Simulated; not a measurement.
NbO$_{2}$ in Fm-3m

Space group Fm-3m (No. 225); a = b = c = 4.998 Å, α = β = γ = 90.00°

```tsv
atom	site	symmetry	x	y	z
Nb	4a	m-3m	0.0000	0.0000	0.0000
O	8c	-43m	0.2500	0.2500	0.2500
```

All Nb atoms are moved by 0.15 Å along [111], the rest is kept.

Task: Which space group has the crystal after this change?

Result: Trigonal, point group 3m (order 6, from 48), Pearson symbol hR3. Geometry alone; nothing is said of energy. Sites in one of the equivalent settings:

Space group R3m, hexagonal axes (No. 160); a = b = 3.534 Å, c = 8.657 Å, α = β = 90.00°, γ = 120.00°

| atom | site | symmetry | x | y | z |
|---|---|---|---|---|---|
| Nb | 3a | 3m | 0.0000 | 0.0000 | 0.9827 |
| O | 3a | 3m | 0.0000 | 0.0000 | 0.7500 |
| O | 3a | 3m | 0.0000 | 0.0000 | 0.2500 |

Relaxed structure: PBE, not spin-polarised, no dispersion term. The cell is a decorated prototype, which may or may not be a known phase. Worked out with spglib and pymatgen to 0.01 Å.
